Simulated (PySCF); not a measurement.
Gas-phase reaction: MoO3 + 3 F2 = MoF6 + O3

Energies from PySCF (xtb for GFN2), thermal terms from the rigid-rotor harmonic-oscillator model, ideal gas at 1 bar. † marks an energy on the PBE0/def2-TZVP geometry and frequencies; other levels use their own. MP2 freezes the core. All species are closed-shell singlets. Mo: scalar-relativistic def2 core potential, no spin-orbit coupling. MP2 isn't extrapolated to the basis-set limit. Strong static correlation: MoO3, O3.

GFN2-xTB gives ΔH°(298 K) = -1430 kJ.

### Question
What do LDA/def2-TZVP†, ωB97M-V/def2-TZVP†, MP2/def2-SVP† give?

### Answer
LDA/def2-TZVP†: -1269 kJ; ωB97M-V/def2-TZVP†: -1104 kJ; MP2/def2-SVP†: -1030 kJ. For scale, ΔH°(298 K) is -1430 kJ at this level, -1104 kJ at ωB97M-V/def2-TZVP†, and runs from -1430 to -1030 kJ over the 17 levels computed († marks an energy on the PBE0/def2-TZVP geometry).
